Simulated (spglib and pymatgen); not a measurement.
## Dy₂ReB₆: one structure

Space group Pbam (No. 55); a = 9.1647 Å, b = 11.5426 Å, c = 3.6815 Å, α = 90.00°, β = 90.00°, γ = 90.00°

```tsv
atom	site	symmetry	x	y	z
Dy	4g	..m	0.3239	0.4141	0.0000
Dy	4g	..m	0.4425	0.1305	0.0000
Re	4g	..m	0.1383	0.1792	0.0000
B	4h	..m	0.0533	0.0672	0.5000
B	4h	..m	0.2487	0.0818	0.5000
B	4h	..m	0.2913	0.2349	0.5000
B	4h	..m	0.1307	0.3142	0.5000
B	4h	..m	0.4825	0.2883	0.5000
B	4h	..m	0.0998	0.4721	0.5000
```

Problem. Compute the powder pattern for Cu Kα1 radiation (λ = 1.54056 Å).

Solution. Simulated powder pattern, Cu Kα1, λ = 1.54056 Å (kinematic, ideal powder, no thermal factors, no anomalous dispersion; the 30 strongest lines at most, above 1 %, up to 2θ = 90°):

```json
[
 {"2θ (°)": "24.15", "I/Imax (%)": "100", "hkl": "(001)"},
 {"2θ (°)": "30.24", "I/Imax (%)": "34", "hkl": "(310)"},
 {"2θ (°)": "30.31", "I/Imax (%)": "29", "hkl": "(230)"},
 {"2θ (°)": "30.96", "I/Imax (%)": "20", "hkl": "(040)"},
 {"2θ (°)": "32.50", "I/Imax (%)": "31", "hkl": "(140)"},
 {"2θ (°)": "33.15", "I/Imax (%)": "24", "hkl": "(320)"},
 {"2θ (°)": "37.56", "I/Imax (%)": "15", "hkl": "(330)"},
 {"2θ (°)": "39.07", "I/Imax (%)": "41", "hkl": "(311)"},
 {"2θ (°)": "39.12", "I/Imax (%)": "36", "hkl": "(231)"},
 {"2θ (°)": "39.65", "I/Imax (%)": "25", "hkl": "(041)"},
 {"2θ (°)": "40.90", "I/Imax (%)": "39", "hkl": "(141)"},
 {"2θ (°)": "41.44", "I/Imax (%)": "31", "hkl": "(321)"},
 {"2θ (°)": "45.16", "I/Imax (%)": "20", "hkl": "(331)"},
 {"2θ (°)": "46.65", "I/Imax (%)": "7.5", "hkl": "(401)"},
 {"2θ (°)": "49.48", "I/Imax (%)": "22", "hkl": "(002)"},
 {"2θ (°)": "56.55", "I/Imax (%)": "6.0", "hkl": "(450)"},
 {"2θ (°)": "59.09", "I/Imax (%)": "11", "hkl": "(312)"},
 {"2θ (°)": "59.13", "I/Imax (%)": "9.2", "hkl": "(232)"},
 {"2θ (°)": "59.52", "I/Imax (%)": "6.5", "hkl": "(042)"},
 {"2θ (°)": "59.53", "I/Imax (%)": "9.3", "hkl": "(270)"},
 {"2θ (°)": "60.45", "I/Imax (%)": "11", "hkl": "(142)"},
 {"2θ (°)": "60.86", "I/Imax (%)": "8.6", "hkl": "(322)"},
 {"2θ (°)": "61.15", "I/Imax (%)": "6.5", "hkl": "(610)"},
 {"2θ (°)": "62.37", "I/Imax (%)": "7.2", "hkl": "(451)"},
 {"2θ (°)": "63.74", "I/Imax (%)": "6.5", "hkl": "(332)"},
 {"2θ (°)": "65.20", "I/Imax (%)": "12", "hkl": "(271)"},
 {"2θ (°)": "65.37", "I/Imax (%)": "7.0", "hkl": "(541)"},
 {"2θ (°)": "66.74", "I/Imax (%)": "8.2", "hkl": "(611)"},
 {"2θ (°)": "80.98", "I/Imax (%)": "7.9", "hkl": "(272)"},
 {"2θ (°)": "82.40", "I/Imax (%)": "5.8", "hkl": "(612)"}
]
```

Structure: Materials Project mp-1204645, relaxed with DFT. By spglib and pymatgen, symprec 0.01 Å.
